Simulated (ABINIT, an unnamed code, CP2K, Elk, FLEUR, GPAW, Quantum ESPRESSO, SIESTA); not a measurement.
# Code comparison for Li2Se (P1, 3 atoms in the cell)

Self-consistent single point.

```xyz
3
Lattice="0.0000 3.0000 3.0000 3.0000 0.0000 3.0000 3.0000 3.0000 0.0000" Properties=species:S:1:pos:R:3 pbc="T T T"
Li     1.4803     1.4876     1.5221
Li     4.4936     4.5180     4.4626
Se     0.0261    -0.0057     0.0153
```

All programs got the same cell, k-point mesh and kind of occupations (in the unnamed code's words: kpoints.mp_grid.grid = 5 5 5; scf.occupations.method = fermi_dirac; scf.occupations.width = 0.02 eV); potentials, basis and cutoffs are each program's usual ones.

```json
[
 {"code": "unnamed code", "model": "PBE, default PAW files", "pressure (GPa)": "0.17", "largest force (eV/Å)": "0.161", "gap on the mesh (eV)": "3.180", "k-points": "63", "cutoff": "default"},
 {"code": "CP2K", "model": "PBE, GPW, DZVP-MOLOPT-SR-GTH basis, GTH-PBE potentials (GTH_POTENTIALS)", "pressure (GPa)": "0.59", "largest force (eV/Å)": "0.172", "gap on the mesh (eV)": "3.323", "k-points": "63", "cutoff": "grid 400 Ry"},
 {"code": "FLEUR", "model": "PBE, all-electron FLAPW (FLEUR), scalar-relativistic valence", "pressure (GPa)": "–", "largest force (eV/Å)": "–", "gap on the mesh (eV)": "3.311", "k-points": "63", "cutoff": "Kmax 3.8 1/bohr"},
 {"code": "GPAW", "model": "PBE, GPAW PAW datasets PBE (gpaw-data 1.0.1)", "pressure (GPa)": "0.52", "largest force (eV/Å)": "0.170", "gap on the mesh (eV)": "3.174", "k-points": "63", "cutoff": "550 eV"},
 {"code": "SIESTA", "model": "GGA PBE, numerical atomic orbitals DZP, PseudoDojo PBE standard norm-conserving potentials (rewritten from UPF to PSML)", "pressure (GPa)": "0.80", "largest force (eV/Å)": "0.180", "gap on the mesh (eV)": "3.354", "k-points": "63", "cutoff": "grid 400 Ry"},
 {"code": "ABINIT", "model": "PBE, norm-conserving pseudopotentials (PseudoDojo nc-sr-05 PBE standard)", "pressure (GPa)": "0.18", "largest force (eV/Å)": "0.162", "gap on the mesh (eV)": "3.181", "k-points": "63", "cutoff": "86 Ry"},
 {"code": "Elk", "model": "PBE, all-electron FP-LAPW, Elk's shipped species files, APW+lo basis with extra local orbitals", "pressure (GPa)": "–", "largest force (eV/Å)": "–", "gap on the mesh (eV)": "3.173", "k-points": "125", "cutoff": "rgkmax 7.5"},
 {"code": "Quantum ESPRESSO", "model": "PBE, SSSP 1.1.2 precision (PBE) pseudopotentials", "pressure (GPa)": "0.20", "largest force (eV/Å)": "0.162", "gap on the mesh (eV)": "3.174", "k-points": "63", "cutoff": "50 Ry"}
]
```

Size of the force on each atom (eV/Å): Sizes of forces hide their directions.

```
code                Li1    Li2    Se3
----------------  -----  -----  -----
unnamed           0.100  0.155  0.161
CP2K              0.113  0.172  0.166
GPAW              0.104  0.162  0.170
SIESTA            0.117  0.176  0.180
ABINIT            0.100  0.156  0.162
Quantum ESPRESSO  0.100  0.156  0.162
```

A dash marks a value that a program does not give, or that is left out as unsure.

Gaps are read on the mesh. Another mesh or the band path gives a smaller gap, so these values are not converged in the mesh.

The spread over the programs that give each value: pressure within 0.63 GPa; largest force within 0.019 eV/Å; gap on the mesh within 0.181 eV.

The starting cell has typed, rounded lattice constants, without a prior relaxation at this level. Its atoms were displaced at random from the sites of space group no. 225. On the unnamed code's run: Another mesh or the band path of this cell gives a smaller gap, so this value is not converged in the mesh.

### Question
Why do the programs differ, and what cannot be compared?

### Answer
Differences of this kind can come from the potentials, where these differ, and from what each basis and cutoff leave unconverged. The valence holds different numbers of electrons (unnamed code 22, CP2K 12, FLEUR 18, GPAW 8, SIESTA 22, ABINIT 22, Quantum ESPRESSO 12). The zero of total energies and Fermi levels follows the potentials and each program's conventions, so they are not compared here. CP2K and SIESTA use small atom-centred bases, whose incompleteness enters pressures, forces and empty levels differently from a plane-wave cutoff. FLEUR and Elk treat all electrons, but the usual bases taken here (sphere radii, linearisation, local orbitals, empty states) were not tested for convergence, so the values are no reference for the others. The unnamed code's pressure is given at a fixed set of plane waves, as the other plane-wave codes print theirs. The programs reduce the same mesh by symmetry to different extents, which changes the work and not the result. In the gap, CP2K (by 0.146), FLEUR (by 0.134) and SIESTA (by 0.177) lie more than 0.12 eV from the median of the plane-wave programs.

Keys are those of the unnamed code.
